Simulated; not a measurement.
## Sb_O in Li5AuO4 (C2/m): charge-transition levels and formation energies

Wanted: the transition levels of a substitutional impurity in Li5AuO4 (C2/m), from a cell of 80 host atoms with 1 O taken out and 1 Sb put in.

Calculated with an electronic-structure code; place-levels on HSE06 runs: charge-transition levels and formation energies with image-charge correction and potential alignment at the atomic sites.

### 1. Set-up

The cell holds 80 atoms: 40 Li, 8 Au, 31 O and 1 Sb. Cell: a = 9.403 Å, b = 9.404 Å, c = 9.396 Å, α = 90.0°, β = 102.9°, γ = 90.0°. It derives from Li5AuO4 (space group C2/m). Nearest the centre at fractional (0.378, 0.647, 0.625): Sb38 at 0.00 Å, Li65 at 1.93 Å, Li28 at 1.94 Å, Li24 at 1.95 Å, Li61 at 1.99 Å, Au71 at 2.00 Å, Li30 at 2.03 Å, O34 at 2.77 Å.

Coordinates:

```xyz
80
Lattice="9.4027 0.0000 -0.0255 0.0000 9.4041 0.0000 -2.0756 0.0000 9.1636" Properties=species:S:1:pos:R:3 pbc="T T T"
Li   -0.5189    7.4521    2.2909
Li    1.8318    2.7501    2.2845
Li    0.0000    2.6571    0.0000
Li    2.3507    7.3591   -0.0064
Li    0.0000    6.7470    0.0000
Li    2.3507    2.0449   -0.0064
Li   -0.5189    1.9519    2.2909
Li    1.8318    6.6540    2.2845
Li    0.0000    0.0000    0.0000
Li    2.3507    4.7020   -0.0064
Au   -0.5189    4.7020    2.2909
Au    1.8318    0.0000    2.2845
O     0.9429    8.0179    1.1430
O     3.2936    3.3159    1.1366
O     0.3699    3.3159    3.4324
O     2.7206    8.0179    3.4260
O     0.9429    1.3861    1.1430
O     3.2936    6.0882    1.1366
O     0.3699    6.0882    3.4324
O     2.7206    1.3861    3.4260
Li   -1.5567    7.4521    6.8727
Li    0.7940    2.7501    6.8663
Li   -1.0378    2.6571    4.5818
Li    1.3129    7.3591    4.5754
Li   -1.0378    6.7470    4.5818
Li    1.3129    2.0449    4.5754
Li   -1.5567    1.9519    6.8727
Li    0.7940    6.6540    6.8663
Li   -1.0378    0.0000    4.5818
Li    1.3129    4.7020    4.5754
Au   -1.5567    4.7020    6.8727
Au    0.7940    0.0000    6.8663
O    -0.0949    8.0179    5.7248
O     2.2558    3.3159    5.7184
O    -0.6679    3.3159    8.0142
O     1.6828    8.0179    8.0078
O    -0.0949    1.3861    5.7248
Sb    2.2558    6.0882    5.7184
O    -0.6679    6.0882    8.0142
O     1.6828    1.3861    8.0078
Li    4.1824    7.4521    2.2782
Li    6.5331    2.7501    2.2718
Li    4.7013    2.6571   -0.0127
Li    7.0520    7.3591   -0.0191
Li    4.7013    6.7470   -0.0127
Li    7.0520    2.0449   -0.0191
Li    4.1824    1.9519    2.2782
Li    6.5331    6.6540    2.2718
Li    4.7013    0.0000   -0.0127
Li    7.0520    4.7020   -0.0191
Au    4.1824    4.7020    2.2782
Au    6.5331    0.0000    2.2718
O     5.6443    8.0179    1.1303
O     7.9950    3.3159    1.1239
O     5.0713    3.3159    3.4197
O     7.4219    8.0179    3.4133
O     5.6443    1.3861    1.1303
O     7.9950    6.0882    1.1239
O     5.0713    6.0882    3.4197
O     7.4219    1.3861    3.4133
Li    3.1446    7.4521    6.8599
Li    5.4953    2.7501    6.8536
Li    3.6635    2.6571    4.5691
Li    6.0142    7.3591    4.5627
Li    3.6635    6.7470    4.5691
Li    6.0142    2.0449    4.5627
Li    3.1446    1.9519    6.8599
Li    5.4953    6.6540    6.8536
Li    3.6635    0.0000    4.5691
Li    6.0142    4.7020    4.5627
Au    3.1446    4.7020    6.8599
Au    5.4953    0.0000    6.8536
O     4.6065    8.0179    5.7121
O     6.9572    3.3159    5.7057
O     4.0334    3.3159    8.0015
O     6.3841    8.0179    7.9951
O     4.6065    1.3861    5.7121
O     6.9572    6.0882    5.7057
O     4.0334    6.0882    8.0015
O     6.3841    1.3861    7.9951
```

The host's dielectric constants go in as inputs: principal values (3.02, 4.18, 4.33) for the electrons alone, principal values (5.41, 8.74, 10.09) with the ions, from a response run on this crystal (DFPT, PBEsol) at that run's own cell.

The cell's shortest repeat is 9.4 Å.

### 2. Charge states

A transition level is the Fermi level at which two charge states cost the same, so each charge needs its own total energy, at its own relaxed structure.

Each atom starts 0.05 Å or so off its site in a random direction. Forces are taken at one point at (¼, ¼, ¼). The cell holds 1 electron more than the neutral one, with a uniform background that keeps it neutral on the whole.

One state's input; the others differ in charge, spin, start and seed, and in occupations where the table says so.

The input, qm1.relax/input.yaml:

```yaml
crystal:
  lattice:
    - [4.70134262, 0.0, -0.01274326]
    - [0.0, 9.40405317, 0.0]
    - [-1.03781253, 0.0, 4.58179354]
  atoms:
    - { symbol: Li, position: [0.0, 0.792435, 0.5] }
    - { symbol: Li, position: [0.5, 0.292435, 0.5] }
    - { symbol: Li, position: [0.0, 0.282546, 0.0] }
    - { symbol: Li, position: [0.5, 0.782546, 0.0] }
    - { symbol: Li, position: [0.0, 0.717454, 0.0] }
    - { symbol: Li, position: [0.5, 0.217454, 0.0] }
    - { symbol: Li, position: [0.0, 0.207565, 0.5] }
    - { symbol: Li, position: [0.5, 0.707565, 0.5] }
    - { symbol: Li, position: [0.0, 0.0, 0.0] }
    - { symbol: Li, position: [0.5, 0.5, 0.0] }
    - { symbol: Au, position: [0.0, 0.5, 0.5] }
    - { symbol: Au, position: [0.5, 0.0, 0.5] }
    - { symbol: O, position: [0.255797, 0.852602, 0.250181] }
    - { symbol: O, position: [0.755797, 0.352602, 0.250181] }
    - { symbol: O, position: [0.244203, 0.352602, 0.749819] }
    - { symbol: O, position: [0.744203, 0.852602, 0.749819] }
    - { symbol: O, position: [0.255797, 0.147398, 0.250181] }
    - { symbol: O, position: [0.755797, 0.647398, 0.250181] }
    - { symbol: O, position: [0.244203, 0.647398, 0.749819] }
    - { symbol: O, position: [0.744203, 0.147398, 0.749819] }
  supercell: [2, 1, 2]
  defects: [{ substitution: { at: 37, symbol: Sb } }]
total_charge: -1
basis:
  ecutwfc: 420
  xc_grid: 2
hamiltonian:
  xc: pbesol
kpoints:
  mp_grid: { grid: [1, 1, 1], shift: [0.25, 0.25, 0.25] }
scf:
  occupations: { method: fixed }
  max_iter: 60
output:
  forces: true
  charged_corrections:
    epsilon: [[3.54, 0.0, 0.64], [0.0, 4.18, 0.0], [0.64, 0.0, 3.81]]
    static_epsilon: [[7.29, 0.0, 2.29], [0.0, 8.74, 0.0], [2.29, 0.0, 8.21]]
    defect_position: [0.377899, 0.647398, 0.62509]
relax:
  f_tol: 0.02
  max_steps: 60
  random_displacement: { amplitude: 0.05, seed: 2361 }
checkpoint:
  write: "../qm1.relax.run"
  compress: false
  write_wavefunctions: true
  write_every: 100000
```

Run with:

```console
> dft run input.yaml --threads 5 --pin off --max-ram 56524MiB --backend cuda --events-out ev --progress --plain --runs-dir out
```

Exact exchange opens the gap and lessens the self-interaction that spreads bound carriers; this run is a single point that starts from the saved hybrid relaxation.

The run of this state that the levels use, under HSE06:

The input, qm1.hybq/input.yaml:

```yaml
crystal:
  checkpoint: "../qm1.hrelax.run"
  host: checkpoint
total_charge: -1
basis:
  ecutwfc: 420
  xc_grid: 2
hamiltonian:
  xc: hse06
kpoints:
  mp_grid: { grid: [1, 1, 1], shift: [0.25, 0.25, 0.25] }
scf:
  occupations: { method: fixed }
  max_iter: 60
output:
  forces: true
  charged_corrections:
    epsilon: [[3.54, 0.0, 0.64], [0.0, 4.18, 0.0], [0.64, 0.0, 3.81]]
    static_epsilon: [[7.29, 0.0, 2.29], [0.0, 8.74, 0.0], [2.29, 0.0, 8.21]]
    defect_position: [0.377899, 0.647398, 0.62509]
  eigenvalues: true
  eigenstates: { localisation: true }
  populations: true
checkpoint:
  read: "../qm1.hrelax.run"
  write: "../qm1.hybq.run"
  compress: false
  write_wavefunctions: false
  write_every: 100000
```

Relaxations under PBEsol at one point at (¼, ¼, ¼); times on 1 × NVIDIA H100 80GB HBM3 with 5 threads of AMD EPYC 7R13 (Zen 3), shared host:

| charge | moment (μB) | occupations | outcome | steps | largest displacement against the far atoms (Å) | time |
| --- | --- | --- | --- | --- | --- | --- |
| −1 | 0 | fixed | converged | 17 | 1.36 | 23 s |
| 0 | 1 | fixed | converged | 22 | 2.56 | 35 s |

Relaxations under HSE06 at the zone centre alone; times on 1 × NVIDIA H100 80GB HBM3 with 5 threads of AMD EPYC 7R13 (Zen 3), shared host:

| charge | moment (μB) | occupations | outcome | steps | largest displacement against the far atoms (Å) | time |
| --- | --- | --- | --- | --- | --- | --- |
| −1 | 0 | fixed | converged | 5 | 1.33 | 23 s |
| 0 | 1 | fixed | converged | 6 | 2.55 | 57 s |

Single points under HSE06 at one point at (¼, ¼, ¼); times on 1 × NVIDIA H100 80GB HBM3 with 5 threads of AMD EPYC 7R13 (Zen 3), shared host:

| charge | moment (μB) | occupations | outcome | time |
| --- | --- | --- | --- | --- |
| −1 | 0 | fixed | converged | 13 s |
| 0 | 1 | fixed | converged | 38 s |

Distances (Å) from Sb38 to the nearest atoms after relaxation with HSE06:

| charge | moment (μB) | 1. | 2. | 3. | 4. | 5. | 6. |
| --- | --- | --- | --- | --- | --- | --- | --- |
| −1 | 0 | Li 2.37 | O 2.48 | Li 2.49 | Li 2.50 | Au 2.57 | Li 2.62 |
| 0 | 1 | O 2.12 | O 2.13 | O 2.32 | Li 2.70 | Au 2.80 | Li 2.90 |

### 3. place-levels, HSE06

A charged cell interacts with its images and the background, and its potential has another zero than the host's. place-levels removes the first by a point-charge model, screened by the static dielectric constant since the ions have relaxed around the charge, and the second by comparing potentials at atoms far from the defect.

The host is a run of the defect-free crystal in the same cutoffs, grids and k-points, so that basis and sampling errors cancel in part in the differences. The host is run in a cell of 20 atoms on a matching mesh. Its band edges are searched through the zone by a band path, so the gap is smaller than, or equal to, that on the mesh. Chemical potentials are energies per atom of O (O2 molecule) and Sb (A7 rhombohedral), run with the same functional and cutoff.

The input, levels.hybq.yaml:

```yaml
host:
  run: host.hybq.run
states: [qm1.hybq.run, q0_M1.hybq.run]
geometry_from:
  qm1.hybq.run: qm1.hrelax.run
  q0_M1.hybq.run: q0_M1.hrelax.run
  host.hybq.run: host.hrelax.run
chemical_potentials:
  O:
    energy: -564.676429
    dataset: "<sha256 of the dataset>"
  Sb:
    energy: -6488.731164
    dataset: "<sha256 of the dataset>"
```

Run with:

```console
> dft place-levels levels.hybq.yaml -- --threads 5 --pin off --max-ram 56524MiB
```

Numbers of over 12 decimals in the logs are rounded to 6 here.

Log:

```text
(0/-1) 4.033 eV above the valence edge, in the conduction band
formation energy of charge 0: +6.270 eV with the Fermi level at the valence edge
formation energy of charge -1: +10.303 eV with the Fermi level at the valence edge
  edges by hse06, gap 3.919 eV; the host is sampled to repeats of 13.29 Å
  the defect's cells are sampled to repeats of 13.29 Å, like sampling
  charge 0: +0.000 eV for its dipole among its images, +0.225 omitted
  charge -1: -137510.8454 eV with its correction of -0.136 eV, at epsilon [[7.29, 0, 2.29], [0, 8.74, 0], [2.29, 0, 8.21]], aligned at sites: +0.4178 eV, mean over 38 atomic sites at or beyond 4.70 Å from the host's site at [0.3786, 0.6468, 0.6258] by the [...]
  of the host: (host) hybrid's levels can ripple along a path where its exchange mesh is coarse, and an extremum then takes the crest, of which none of its warnings tells: converge the edges in the exchange mesh (kpoints.mp_grid)
  of states[1] (q0_M1.hybq.run): its alignment with the host at atomic sites is doubtful: a part of the defect, Li at [0.9830, 0.4887, 0.4976], stands 3.94 Å off the defect's place or the host's site by it, at or past 2.80 Å (0.6 of the 4.70 Å from which on [...]
  of states[0] (qm1.hybq.run): how wide its charge is, is not read beside other atoms or cores, and a band state would take no correction. [...]
```

Wall time 0.15 s (5 threads of AMD EPYC 7R13 (Zen 3), shared host).

Levels between the charges placed, in eV above the valence top:

|  | gap (eV) | (0/−1) |
| --- | --- | --- |
| HSE06 | 3.92 | 4.03 |

Corrections by state:

| charge | moment (μB) | image terms and alignment (eV) | band filling (eV) | ε used | over the lowest of its charge, as the program ranks them, band filling apart (eV) |
| --- | --- | --- | --- | --- | --- |
| 0 | 1.0 | 0.000 | - | - | 0.000 |
| −1 | 0.0 | -0.136 | - | principal values (5.41, 8.74, 10.09) | 0.000 |

From the program's caveats on the states, each cut to its opening words:

- charge 0 (1 μB): its alignment with the host at atomic sites is doubtful: a part of the defect, Li at [0.9830, 0.4887, 0.4976], stands 3.94 Å off the defect's place or the [...]
- charge 0 (1 μB): its alignment with the host at atomic sites is doubtful: the mean over the far sites moves by -0.1168 eV from their farther parts to their nearer, more than [...]
- charge 0 (1 μB): the far atoms show a dipole or second moment of the defect's charge, for which the correction takes or leaves out 0.225 eV: further moments aren't read, and [...]
- charge 0 (1 μB): its displacements don't fall off away from the defect: farther atoms stand 0.1 Å off the host's places
- charge 0 (1 μB): flagged: stability check not made
- charge −1: how wide its charge is, is not read beside other atoms or cores, and a band state would take no correction
- charge −1: its alignment with the host at atomic sites is doubtful: the mean over the far sites moves by -0.0890 eV from their farther parts to their nearer, more than [...]
- charge −1: the far atoms show a dipole or second moment of the defect's charge, for which the correction takes or leaves out 0.074 eV: further moments aren't read, and [...]

Formation energies (eV), elemental references (Δμ(O) = 0.00 eV, Δμ(Sb) = 0.00 eV):

| charge | Fermi level at the valence top | at the conduction bottom |
| --- | --- | --- |
| 0 | 6.27 | 6.27 |
| −1 | 10.30 | 6.38 |

### 4. What came out

```
gap of the host                                                             : 3.92 eV (HSE06)
level (0/minus 1)                                                           : 4.03 eV above the valence top, past the conduction bottom
lowest of the charges placed, just above the valence top (0.02 eV)          : 0
lowest of the charges placed, just below the conduction bottom (0.02 eV)    : 0
lowest formation energy at mid-gap of the charges run, elemental references : 6.27 eV
```

Of the charges placed (−1 and 0), 0 is the lowest from 0.02 eV above the valence top to 0.02 eV below the conduction bottom, a gap of 3.92 eV. (0/−1) lies 0.11 eV from a band edge, less than the doubt on such levels. Charges above 0 were not placed, so these runs say nothing of levels that involve them. States placed: 0 at 1 μB; −1 at 0 μB. Other spin states or structures, where not listed, weren't placed. At charge −1 and 0 the atom put in ends up to 1.8 Å from its starting place, so the name tells the start alone and the levels can join different sites. Sb is taken at its element; compounds, which aren't counted here, bound the chemical potentials and would shift these formation energies. The program doubts the alignment of potentials for at least one state, a sign that the cell is small. Limits: one k-point off the zone centre stands for the whole zone; where a gas molecule sets a chemical potential or the host's formation energy, its binding is uncorrected; spin–orbit coupling, which can matter with heavy atoms, is left out; force components of up to 0.18 eV/Å remain in a run at the final settings.

[Logs are printed without paths, hosts, clocks, repeated set-up lines and the standing remarks that a program may print on its own settings, such as how far it seeks lower states.]

[Hosts, paths, dates, database ids (printed as entryN), source tags and the programs' standing remarks are cut or masked in the printed files.]

[Where a table of states has a column of steps, it counts the stored structures, which are thinned; the runs took as many ionic steps or more.]

[A defect's name tells the site on which it was built; relaxed atoms can leave that site.]

[For some hosts the program warned that the k-mesh of the response run may be too coarse for force constants and the static dielectric constant; such warnings are not shown here.]
